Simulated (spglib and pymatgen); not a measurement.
Space group P6/mmm (No. 191); a = b = 4.2791 Å, c = 7.0270 Å, α = β = 90.00°, γ = 120.00°

```csv
atom,site,symmetry,x,y,z
Li,1a,6/mmm,0.0000,0.0000,0.0000
C,12n,..m,0.3332,0.3332,0.2645
```

**Question.** How many optical modes are there at Γ, of which symmetry, and which show in IR and Raman spectra?

**Answer.** Point group 6/mmm, 13 atoms in the primitive cell, 39 modes. Γ = 2A1g + A2g + B1g + 2B2g + 3E1g + 3E2g + A1u + 3A2u + 2B1u + B2u + 4E1u + 3E2u. Acoustic: A2u + E1u. IR active: 2A2u + 3E1u. Raman active: 2A1g + 3E1g + 3E2g. Silent: A2g + B1g + 2B2g + A1u + 2B1u + B2u + 3E2u. (Labels as in phonopy's character tables, standard setting.)

**Question.** State what symmetry allows for the dielectric, piezoelectric and elastic tensors.

**Answer.** 
| Quantity | Result |
|---|---|
| Point group | 6/mmm |
| Centre of inversion | yes |
| Chiral (Sohncke) group | no |
| Spontaneous polarisation | forbidden |
| Dielectric tensor | 2 independent; non-zero ε11, ε22, ε33 |
| Piezoelectric tensor | all zero |
| Elastic tensor | 5 independent; non-zero C11, C12, C13, C22, C23, C33, C44, C55, C66 |

(Cartesian frame: a along x, b in the xy plane; Voigt indices.)

The structure is the DFT-relaxed one (GGA, GGA+U or r2SCAN) of Materials Project entry mp-1021323. Worked out with spglib and pymatgen to 0.01 Å.
